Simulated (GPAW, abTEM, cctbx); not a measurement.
# TaRh3: the scripts behind a bonding study

Short scripts, each with its output. The structure was built from the Cu3Au structure type, with a starting volume within about 10 % of a database entry's, and then relaxed; it need not be the stable form.

**1. Build the all-electron density and subtract free atoms**

```text
cell
1.0
     3.899129440    0.000000000    0.000000000
     0.000000000    3.899129440    0.000000000
     0.000000000    0.000000000    3.899129440
Ta Rh
1 3
Direct
0.000000000 0.000000000 0.000000000
0.000000000 0.500000000 0.500000000
0.500000000 0.000000000 0.500000000
0.500000000 0.500000000 0.000000000
```

```python
import numpy as np
from ase.io import read
from ase.units import Bohr
from gpaw import GPAW, PW, FermiDirac
from gpaw.calculator import GPAW as OldGPAW
from gpaw.mpi import serial_comm, world
from scipy.special import erfc
from scipy.spatial import cKDTree

atoms = read("cell.vasp")
atoms.calc = GPAW(mode=PW(450), xc="PBE", kpts={"size": (6, 6, 6), "gamma": True},
                 occupations=FermiDirac(0.1), maxiter=120, symmetry={"tolerance": 1e-5}, txt="scf.txt")
atoms.get_potential_energy()
rho = atoms.calc.get_all_electron_density(gridrefinement=2)
moments = atoms.get_magnetic_moments() if atoms.calc.get_number_of_spins() == 2 else np.zeros(len(atoms))
total = atoms.get_magnetic_moment() if moments.any() else 0.0
if world.rank == 0:
    free = OldGPAW(mode=PW(450), xc="PBE", txt=None, communicator=serial_comm)
    neutral = atoms.copy()
    neutral.set_initial_magnetic_moments(None)
    free.initialize(neutral)
    free.set_positions(neutral)
    drho = rho - free.get_all_electron_density(gridrefinement=2)
    # GPAW starts from confined atoms: exchange their smooth part for that of the datasets' free atoms
    h = np.stack(np.meshgrid(*[np.fft.fftfreq(n, 1 / n) for n in drho.shape], indexing="ij"), -1)
    gabs = np.linalg.norm(h @ atoms.cell.reciprocal(), axis=-1)
    tails = np.fft.fftn(free.get_pseudo_density(gridrefinement=2))
    g, form, v0 = np.linspace(0, gabs.max(), 1500), {}, 0
    for e in set(atoms.symbols):
        idx = atoms.symbols.search(e)
        d = free.setups[idx[0]].data
        r, w = d.rgd.r_g * Bohr, d.rgd.r_g**2 * d.rgd.dr_g
        j0 = np.sinc(2 * g[:, None] * r)
        smooth = sum(f * p**2 for f, p in zip(d.f_j, d.phit_jg)) + np.sqrt(4 * np.pi) * d.nct_g
        full = sum(f * p**2 for f, p in zip(d.f_j, d.phi_jg)) + np.sqrt(4 * np.pi) * d.nc_g
        phase = sum(np.exp(-2j * np.pi * h @ s) for s in atoms.get_scaled_positions()[idx])
        tails -= np.interp(gabs, g, j0 @ (smooth * w)) * phase * drho.size / atoms.get_volume()
        form[e] = j0 @ (full * w)
        v0 += 2 * np.pi / 3 * 14.3996 * (full * w * r**2).sum() * len(idx)  # V A^3
    tails *= 0.5 * erfc((gabs - 1.8) / 0.25)  # the tails differ at long wavelengths alone
    drho += np.fft.ifftn(tails).real  # crystal minus superposed spherical free atoms
    np.save("drho.npy", drho)
    dv = atoms.get_volume() / drho.size
    print("grid", drho.shape, " electrons %.3f" % (rho.sum() * dv), " moved by bonding %.3f e" % (abs(drho).sum() * dv / 2))
    pts = np.indices(drho.shape).reshape(3, -1).T / drho.shape @ atoms.cell
    shifts = (np.indices((3, 3, 3)).reshape(3, -1).T - 1) @ atoms.cell
    images = (atoms.positions[None] + shifts[:, None]).reshape(-1, 3)
    dist, idx = cKDTree(images).query(pts, k=4)
    out = drho.ravel()[dist[:, 0] > 0.5]
    print("deformation density beyond 0.5 A of the nuclei: max %.3f, min %.3f e/A^3" % (out.max(), out.min()))
    tie = dist < dist[:, :1] + 1e-4
    q = -np.bincount((idx % len(atoms))[tie], (drho.ravel()[:, None] / tie.sum(1, keepdims=True) * tie)[tie], len(atoms)) * dv
    print("atom        x       y       z   Voronoi charge  moment")
    for a, s, c, m in zip(atoms, atoms.get_scaled_positions(), q, moments):
        print("%-2s%-3d %7.4f %7.4f %7.4f %10.3f %10.2f" % (a.symbol, a.index + 1, *s, c, m))
    np.savez("free.npz", g=g, **form)
    print("mean inner potential of superposed free atoms %.3f V" % (v0 / atoms.get_volume()))
    print("total magnetic moment %.3f muB" % total)
```

```console
$ OMP_NUM_THREADS=1 mpirun -n 4 gpaw python run.py > gpaw.log
```

```text
grid (40, 40, 40)  electrons 208.000  moved by bonding 1.251 e
deformation density beyond 0.5 A of the nuclei: max 0.218, min -0.287 e/A^3
atom        x       y       z   Voronoi charge  moment
Ta1    0.0000  0.0000  0.0000      0.188       0.00
Rh2    0.0000  0.5000  0.5000     -0.063       0.00
Rh3    0.5000  0.0000  0.5000     -0.063       0.00
Rh4    0.5000  0.5000  0.0000     -0.063       0.00
mean inner potential of superposed free atoms 32.223 V
total magnetic moment 0.000 muB
```

Time: 18 s on 4 cores of Arm Neoverse N1 (shared host), peak memory 0.72 GiB.

**2. Fourier-transform the difference**

```python
from cctbx import adptbx, crystal, miller, xray
from cctbx.eltbx import tiny_pse
import numpy as np

cs = crystal.symmetry(unit_cell=(3.8991, 3.8991, 3.8991, 90, 90, 90), space_group_symbol='Hall: -P 4 2 3')  # Pm-3m
atoms = [  # label, site, U (iso, or U11 U22 U33 U12 U13 U23 in A^2), occupancy
    ("Ta1", (0, 0, 0), 0.0000, 1),
    ("Rh1", (0, 0.5, 0.5), 0.0000, 1),
]
xs = xray.structure(crystal_symmetry=cs)
for label, site, u, occ in atoms:
    u = adptbx.u_cif_as_u_star(cs.unit_cell(), u) if isinstance(u, tuple) else u
    xs.add_scatterer(xray.scatterer(label, site=site, u=u, occupancy=occ))
xs.scattering_type_registry(table="wk1995")
drho = np.load("drho.npy")
T = np.array([[1, 0, 0], [0, 1, 0], [0, 0, 1]])  # conventional axes in terms of the primitive ones
dF = np.fft.ifftn(drho) * 59.27929  # electrons a conventional cell, indexed by primitive hkl
ms = miller.build_set(cs, anomalous_flag=False, d_min=0.9).sort("resolution")
iam = ms.structure_factors_from_scatterers(xs, algorithm="direct").f_calc()
p1 = xs.expand_to_p1()
z = np.array([tiny_pse.table(sc.scattering_type).atomic_number() for sc in p1.scatterers()])
x = np.array(p1.sites_frac())
free = np.load("free.npz")
print("static structure factors of the conventional cell: F in electrons, V (Mott-Bethe) in volts")
print("   h  k  l      d  |F| table  |F| free   |F| DFT   change   |V| free  |V| DFT  change %")
for h, d, table in list(zip(ms.indices(), ms.d_spacings().data(), iam.data()))[:16]:
    df = dF[tuple(np.rint(np.linalg.solve(T, h)).astype(int))]
    phase = np.exp(2j * np.pi * x @ h)
    f = sum(np.interp(1 / d, free["g"], free[sc.scattering_type]) * p for sc, p in zip(p1.scatterers(), phase))
    fz = (z * phase).sum()
    c = 14.3996 * d * d / (np.pi * cs.unit_cell().volume())
    v0, v1 = abs(fz - f) * c, abs(fz - f - df) * c
    print("%4d%3d%3d %7.4f %9.3f %9.3f %9.3f %8.3f %9.3f %8.3f %8s" % (h + (d, abs(table), abs(f), abs(f + df), abs(f + df) - abs(f), v0, v1, "%.1f" % (100 * (v1 / v0 - 1)) if v0 > 0.02 else "-")))
```

```console
$ python run.py
```

```text
static structure factors of the conventional cell: F in electrons, V (Mott-Bethe) in volts
   h  k  l      d  |F| table  |F| free   |F| DFT   change   |V| free  |V| DFT  change %
   0  1  0  3.8991    26.506    26.515    26.482   -0.034     1.745    1.785      2.3
   0  1  1  2.7571    25.785    25.800    25.772   -0.028     1.293    1.310      1.3
   1  1  1  2.2511   164.565   164.320   163.654   -0.665    17.116   17.377      1.5
   0  2  0  1.9495   156.516   156.296   155.686   -0.611    15.195   15.374      1.2
   0  2  1  1.7437    24.387    24.278    24.329    0.051     0.875    0.863     -1.4
   1  2  1  1.5918    23.901    23.788    23.929    0.142     0.825    0.798     -3.4
   0  2  2  1.3785   134.265   134.263   134.297    0.034    10.835   10.830     -0.0
   1  2  2  1.2997    22.441    22.344    22.483    0.139     0.739    0.721     -2.5
   0  3  0  1.2997    22.441    22.344    22.393    0.049     0.739    0.732     -0.9
   0  3  1  1.2330    21.975    21.882    21.873   -0.009     0.719    0.720      0.1
   1  3  1  1.1756   123.337   123.439   123.571    0.133     9.037    9.023     -0.2
   2  2  2  1.1256   120.363   120.477   120.594    0.117     8.574    8.562     -0.1
   0  3  2  1.0814    20.663    20.570    20.521   -0.049     0.672    0.676      0.7
   1  3  2  1.0421    20.254    20.159    20.108   -0.051     0.658    0.663      0.7
   0  4  0  0.9748   110.730   110.807   111.000    0.193     7.141    7.127     -0.2
   2  3  2  0.9457    19.104    19.005    18.985   -0.021     0.622    0.623      0.2
```

Time: 0.4 s on 1 core of Arm Neoverse N1 (shared host), peak memory 0.07 GiB.

**3. Scan a probe**

```python
import abtem
import numpy as np
from ase.build import make_supercell
from ase.io import read

abtem.config.set({"dask.lazy": False, "fft": "fftw", "diagnostics.progress_bar": False})
M = [[0, -1, 0], [1, 0, 0], [0, 0, 1]]  # rows: x, y and beam direction in the primitive cell's axes
unit = make_supercell(read("cell.vasp"), M)
unit.set_cell(list(unit.cell.lengths()) + [90, 90, 90], scale_atoms=True)
unit.positions[:, 2] += 0.4874  # keeps atomic planes off the slice boundaries
unit.wrap()
slab = unit * (4, 4, 4)
print(slab.get_chemical_formula(), "| box %.2f x %.2f x %.2f A" % tuple(slab.cell.lengths()))

# change of the potential by bonding, from the DFT deformation density (Poisson's equation term by term)
drho = np.load("drho.npy")
prim = read("cell.vasp")
h = np.stack(np.meshgrid(*[np.fft.fftfreq(n, 1 / n) for n in drho.shape], indexing="ij"), -1).reshape(-1, 3).astype(int)
g2 = ((h @ prim.cell.reciprocal()) ** 2).sum(1)
keep = (g2 > 0) & (g2 < 2.5**2)
shape = (36, 36, 24)
vg = np.zeros(shape, complex)
hm = h[keep] @ np.array(M).T
move = np.exp(-2j * np.pi * hm[:, 2] * (0.4874 / unit.cell[2, 2] - 0.5 / shape[2]))  # the same shift, sampled at mid-points
vg[tuple(hm.T % np.array(shape)[:, None])] = -14.3996 / np.pi * (np.fft.fftn(drho).ravel() / drho.size)[keep] / g2[keep] * move
dV = np.fft.ifftn(vg).real * vg.size
dV = dV.reshape(36, 36, 4, 6).mean(3) * unit.cell[2, 2] / 4  # V A, projected in each slice
dV = np.tile(dV.transpose(2, 0, 1), (4, 4, 4))


def build(atoms):
    p = abtem.Potential(atoms, gpts=(144, 144), slice_thickness=[slab.cell[2, 2] / 16] * 16,
                        parametrization="lobato", projection="infinite", exit_planes=8).build()
    p.array[:] += BONDING * dV
    return p


sigmas = {'Ta': 0.068, 'Rh': 0.074}  # r.m.s. displacement along each axis, A
u = np.array([sigmas[s] for s in slab.symbols])[:, None]
rng = np.random.default_rng(914)


def potentials():
    for _ in range(2):  # frozen phonons, one configuration at a time
        atoms = slab.copy()
        atoms.positions += u * rng.standard_normal((len(atoms), 3))
        atoms.wrap()
        yield build(atoms)


for label, BONDING in (("IAM", 0.0), ("DFT", 1.0)):
    print("=====", label)
    rng = np.random.default_rng(914)  # the same displacements for both
    potential = build(slab)
    print("grid", potential.gpts, "slices", potential.num_slices)
    thickness = potential.exit_thicknesses
    probe = abtem.Probe(energy=300000, semiangle_cutoff=18)
    probe.grid.match(potential)
    print("wavelength %.5f A, largest angle on the grid %.0f mrad" % (probe.wavelength, min(probe.cutoff_angles)))
    detectors = {"ABF": (9, 18), "BF": (0, 9), "LAADF": (22, 58)}  # mrad
    columns = [  # name, x, y (A)
        ("Ta", 0.000, 0.000),
        ("Rh", 1.950, 0.000),
        ("void", 0.975, 0.975),
    ]
    scan = abtem.GridScan(start=(0.0000, 0.0000), end=(3.8991, 3.8991), gpts=(15, 15), endpoint=False)
    dets = [abtem.AnnularDetector(*v) for v in detectors.values()] + [abtem.PixelatedDetector(max_angle=27)]
    runs = [probe.scan(p, scan=scan, detectors=dets, max_batch=32) for p in potentials()]
    out = [sum(x[1:], x[0]) / len(x) for x in zip(*runs)]
    images = dict(zip(detectors, out))
    images["iCOM"] = out[-1].center_of_mass().integrate_gradient()
    np.save(label + "_pacbed.npy", out[-1].array.mean(axis=(1, 2)))
    print("PACBED pixel %.3f x %.3f mrad" % out[-1].angular_sampling)
    for name, im in images.items():
        im = im.interpolate(sampling=0.1, boundary="periodic").gaussian_filter(0.25)
        np.save(label + "_" + name + ".npy", im.array)
        print(name, "signal at the columns" + (", fraction of the beam" if name in detectors else ""))
        print("  t (A)     mean" + "".join("%10s" % c[0][:9] for c in columns))
        for t, a in list(zip(thickness, im.array))[1:]:
            at = [a[round((x - 0.0000) / im.sampling[0]) % a.shape[0], round((y - 0.0000) / im.sampling[1]) % a.shape[1]] for _, x, y in columns]
            print("%7.1f %8.5f" % (t, a.mean()) + "".join("%10.5f" % v for v in at))
```

```console
$ python run.py
```

```text
Rh192Ta64 | box 15.60 x 15.60 x 15.60 A
===== IAM
grid (144, 144) slices 16
wavelength 0.01969 A, largest angle on the grid 61 mrad
PACBED pixel 1.262 x 1.262 mrad
ABF signal at the columns, fraction of the beam
  t (A)     mean        Ta        Rh      void
    7.8  0.71329   0.63954   0.65985   0.72596
   15.6  0.67042   0.44444   0.52073   0.70817
BF signal at the columns, fraction of the beam
  t (A)     mean        Ta        Rh      void
    7.8  0.25354   0.22508   0.24096   0.26099
   15.6  0.24237   0.15656   0.21124   0.26482
LAADF signal at the columns, fraction of the beam
  t (A)     mean        Ta        Rh      void
    7.8  0.01811   0.08770   0.06484   0.00390
   15.6  0.05187   0.24879   0.16948   0.01217
iCOM signal at the columns
  t (A)     mean        Ta        Rh      void
    7.8  0.03115   0.07487   0.06281   0.01708
   15.6  0.03115   0.10940   0.09431   0.00338
===== DFT
grid (144, 144) slices 16
wavelength 0.01969 A, largest angle on the grid 61 mrad
PACBED pixel 1.262 x 1.262 mrad
ABF signal at the columns, fraction of the beam
  t (A)     mean        Ta        Rh      void
    7.8  0.71315   0.63905   0.65948   0.72587
   15.6  0.66992   0.44330   0.51968   0.70791
BF signal at the columns, fraction of the beam
  t (A)     mean        Ta        Rh      void
    7.8  0.25353   0.22510   0.24102   0.26097
   15.6  0.24234   0.15659   0.21139   0.26471
LAADF signal at the columns, fraction of the beam
  t (A)     mean        Ta        Rh      void
    7.8  0.01819   0.08791   0.06499   0.00395
   15.6  0.05215   0.24938   0.16993   0.01233
iCOM signal at the columns
  t (A)     mean        Ta        Rh      void
    7.8  0.03198   0.07608   0.06388   0.01762
   15.6  0.03198   0.11095   0.09560   0.00363
```

Time: 21 s.

**4. Get the inner potential from a slab**

```python
import numpy as np
from ase.io import read
from ase.units import Bohr
from gpaw import GPAW, PW, FermiDirac
from gpaw.calculator import GPAW as OldGPAW
from gpaw.mpi import serial_comm, world
from scipy.special import erfc
from ase.build import make_supercell

M = [[0, -1, 0], [1, 0, 0], [0, 0, 1]]  # rows: x, y and surface normal in the primitive cell's axes
unit = make_supercell(read("cell.vasp"), M)
unit.set_cell(list(unit.cell.lengths()) + [90, 90, 90], scale_atoms=True)
unit.positions[:, 2] -= 0.9750
unit.wrap()
atoms = unit * (1, 1, 3)
thickness = atoms.cell[2, 2]
atoms.center(vacuum=6, axis=2)
atoms.pbc = (True, True, False)
atoms.calc = GPAW(mode=PW(450), xc="PBE", kpts={"size": (5, 5, 1), "gamma": True},
                 occupations=FermiDirac(0.1), maxiter=120, symmetry={"tolerance": 1e-5}, poissonsolver={"dipolelayer": "xy"}, txt="slab.txt")
atoms.get_potential_energy()
rho = atoms.calc.get_all_electron_density(gridrefinement=2)
v = atoms.calc.get_electrostatic_potential().mean(axis=(0, 1))
ef = atoms.calc.get_fermi_level()
if world.rank == 0:
    free = OldGPAW(mode=PW(450), xc="PBE", txt=None, communicator=serial_comm)
    neutral = atoms.copy()
    neutral.set_initial_magnetic_moments(None)
    free.initialize(neutral)
    free.set_positions(neutral)
    drho = rho - free.get_all_electron_density(gridrefinement=2)
    # GPAW starts from confined atoms: exchange their smooth part for that of the datasets' free atoms
    h = np.stack(np.meshgrid(*[np.fft.fftfreq(n, 1 / n) for n in drho.shape], indexing="ij"), -1)
    gabs = np.linalg.norm(h @ atoms.cell.reciprocal(), axis=-1)
    tails = np.fft.fftn(free.get_pseudo_density(gridrefinement=2))
    g, form, v0 = np.linspace(0, gabs.max(), 1500), {}, 0
    for e in set(atoms.symbols):
        idx = atoms.symbols.search(e)
        d = free.setups[idx[0]].data
        r, w = d.rgd.r_g * Bohr, d.rgd.r_g**2 * d.rgd.dr_g
        j0 = np.sinc(2 * g[:, None] * r)
        smooth = sum(f * p**2 for f, p in zip(d.f_j, d.phit_jg)) + np.sqrt(4 * np.pi) * d.nct_g
        full = sum(f * p**2 for f, p in zip(d.f_j, d.phi_jg)) + np.sqrt(4 * np.pi) * d.nc_g
        phase = sum(np.exp(-2j * np.pi * h @ s) for s in atoms.get_scaled_positions()[idx])
        tails -= np.interp(gabs, g, j0 @ (smooth * w)) * phase * drho.size / atoms.get_volume()
        form[e] = j0 @ (full * w)
        v0 += 2 * np.pi / 3 * 14.3996 * (full * w * r**2).sum() * len(idx)  # V A^3
    tails *= 0.5 * erfc((gabs - 1.8) / 0.25)  # the tails differ at long wavelengths alone
    drho += np.fft.ifftn(tails).real  # crystal minus superposed spherical free atoms
    n = drho.mean(axis=(0, 1))
    dz = atoms.cell[2, 2] / len(n)
    dV = 180.951 * np.cumsum(np.cumsum(n)) * dz**2  # V; d2V/dz2 = e n / eps0, zero in the vacuum below
    step = dV[-1]
    print(atoms.get_chemical_formula(), "| slab of %.3f A, cell height %.2f A" % (thickness, atoms.cell[2, 2]))
    print("vacuum step across the slab %.3f V" % step)
    print("Fermi level below the vacuum: %.2f eV (bottom), %.2f eV (top)" % (v[3] - ef, v[-4] - ef))
    inside = np.arange(len(n)) * dz
    ramp = np.clip((inside - atoms.cell[2, 2] / 2) / thickness + 0.5, 0, 1) * step
    print("change of the mean inner potential by bonding %.3f V" % ((dV - ramp).sum() * dz / thickness))
    np.save("profile.npy", np.c_[inside, n, dV])
```

```console
$ OMP_NUM_THREADS=1 mpirun -n 4 gpaw python run.py > gpaw.log
```

```text
Rh9Ta3 | slab of 11.697 A, cell height 21.75 A
vacuum step across the slab -0.082 V
Fermi level below the vacuum: 4.62 eV (bottom), 4.69 eV (top)
change of the mean inner potential by bonding -2.737 V
```

Time: 2.7 min.

[Outputs are excerpts: Python notices, other lines and further rows are left out; steps that failed or that the build refused (PBEsol, TPSS) are not shown.]

[Logs are printed without paths, hosts, clocks, repeated set-up lines and the standing remarks that a program may print on its own settings, such as how far it seeks lower states.]
